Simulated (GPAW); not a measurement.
Worked example: self-consistent single point of Nb (Im-3m, 1 atom in the cell) in GPAW.

Computed with PBE, GPAW PAW datasets PBE (gpaw-data 1.0.1) (plane waves; GPAW).

```xyz
1
Lattice="-1.6583 1.6583 1.6583 1.6583 -1.6583 1.6583 1.6583 1.6583 -1.6583" Properties=species:S:1:pos:R:3 pbc="T T T"
Nb     0.0000     0.0000     0.0000
```

Reference input (self-consistent single point, DFT PBE, plane waves, GPAW PAW datasets PBE (gpaw-data 1.0.1)): mode = pw; ecut = 600 eV; xc = PBE; kpts = 10 10 10; mesh shift (steps) = 0 0 0; occupations.name = fermi-dirac; occupations.width = 0.1 eV; nbands = -7; convergence.density = 1e-05 e/electron; convergence.energy = 1e-05 eV/electron; symmetry.symmorphic = false; symmetry.tolerance = 0.0005. This run's input differs from it in these lines:

```diff
@@ -13,4 +13,4 @@
             xc='PBE',
-            kpts={'size': (10, 10, 10), 'gamma': True},
-            occupations={'name': 'fermi-dirac', 'width': 0.1},
+            kpts={'size': (16, 16, 16), 'gamma': True},
+            occupations={'name': 'marzari-vanderbilt', 'width': 0.5},
             nbands=-7,
```

Output (repeated stretches shortened):

```
     iter     time        total  log10-change:
                         energy   eigst   dens
iter:   1 --:--:--   -10.953759
iter:   2 --:--:--   -10.859325   -1.64  -1.13
iter:   3 --:--:--   -10.389132   -1.00  -1.16
iter:   4 --:--:--   -10.388866   -3.02  -1.91
iter:   5 --:--:--   -10.364950   -2.01  -1.91
iter:   6 --:--:--   -10.350740   -3.14  -2.08
iter:   7 --:--:--   -10.351050   -5.67  -2.81
iter:   8 --:--:--   -10.349914   -3.89  -2.75
iter:   9 --:--:--   -10.349910   -6.40  -3.99
iter:  10 --:--:--   -10.349912c  -6.66  -4.33
iter:  11 --:--:--   -10.349911c  -7.33  -4.04
iter:  12 --:--:--   -10.349911c  -7.46c -4.40
iter:  13 --:--:--   -10.349911c  -9.20c -5.11c
Converged after 13 iterations.

Dipole moment: (-0.000000, 0.000000, 0.000000) |e|*Ang

Energy contributions relative to reference atoms: (reference = -103906.147789)

Kinetic:         -1.946139
Potential:       -2.760943
External:        +0.000000
XC:              -5.608710
Entropy (-ST):   +0.000298
Local:           -0.034417
SIC:             +0.000000
--------------------------
Free energy:    -10.349911
Extrapolated:   -10.349911

Showing only first 2 kpts
 Kpt  Band  Eigenvalues  Occupancy
  0     4      5.28800    2.00000
  0     5     11.53925    0.17880
  0     6     11.53925    0.17880
  0     7     11.53925    0.17880

  1     4      5.44624    2.00000
  1     5     11.44178    0.30305
  1     6     11.51620    0.20385
  1     7     11.69067    0.06841

Fermi level: 11.21169

No gap
No difference between direct/indirect transitions
Energy (eV): -10.349911

Forces in eV/Ang:
  0 Nb    0.00000   -0.00000    0.00000

Stress tensor:
     0.011612     0.000000    -0.000000
     0.000000     0.011612    -0.000000
    -0.000000    -0.000000     0.011612
Stress (GPa, Voigt): [ 1.8604  1.8604  1.8604 -0.     -0.      0.    ]
```

The run converged in 13 iterations. GPAW prints stress with tension positive. Against the reference run the free energy rises by 12.0 meV/atom and the pressure goes from -1.17 to -1.86 GPa.

The starting cell has typed, rounded lattice constants, without a prior relaxation at this level. Its lattice was rescaled by up to half a per cent. Spin polarisation is off.

Cost on one core of a shared machine: roughly 40 s.
